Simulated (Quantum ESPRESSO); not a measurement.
Cs₂KScF₆, space group Fm-3m (No. 225):

```
CELL_PARAMETERS angstrom
      0.00000     4.66509     4.66509
      4.66509     0.00000     4.66509
      4.66509     4.66509     0.00000
ATOMIC_POSITIONS crystal
  K  0.50000 0.50000 0.50000
  Cs 0.25000 0.25000 0.25000
  Cs 0.75000 0.75000 0.75000
  Sc 0.00000 0.00000 0.00000
  F  0.78077 0.21923 0.21923
  F  0.21923 0.78077 0.78077
  F  0.21923 0.78077 0.21923
  F  0.78077 0.21923 0.78077
  F  0.21923 0.21923 0.78077
  F  0.78077 0.78077 0.21923
```
Geometry: a computed entry of the Materials Project; it was not checked against measured cells. It is Cs2KScF6 in Fm-3m; whether this form has been observed was not checked. Stability against distortions was not tested. The run has no spin polarisation.

```json
[
 {"site": "K", "Wyckoff letter": "b", "site symmetry": "m-3m"},
 {"site": "Cs", "Wyckoff letter": "c", "site symmetry": "-43m"},
 {"site": "Sc", "Wyckoff letter": "a", "site symmetry": "m-3m"},
 {"site": "F", "Wyckoff letter": "e", "site symmetry": "4mm"}
]
```

Cores are frozen. Against all-electron runs on small test molecules, this scheme's |Vzz| missed by −6 to +4 % (−29 % in KF) on F.

### Question
Where does symmetry force the field gradient to vanish or to be axial, and what does the PAW reconstruction of the field gradient on a scalar-relativistic PBE ground state (a modified build of Quantum ESPRESSO, JTH datasets) give?

### Answer
```
site                                by symmetry  Vzz (a.u.)   η_Q
----  -----------------------------------------  ----------  ----
K                         vanishes (cubic site)           0     –
Cs                        vanishes (cubic site)           0     –
Sc                        vanishes (cubic site)           0     –
F     axial, η = 0 (an axis of order 3 or more)       0.228  0.00
```
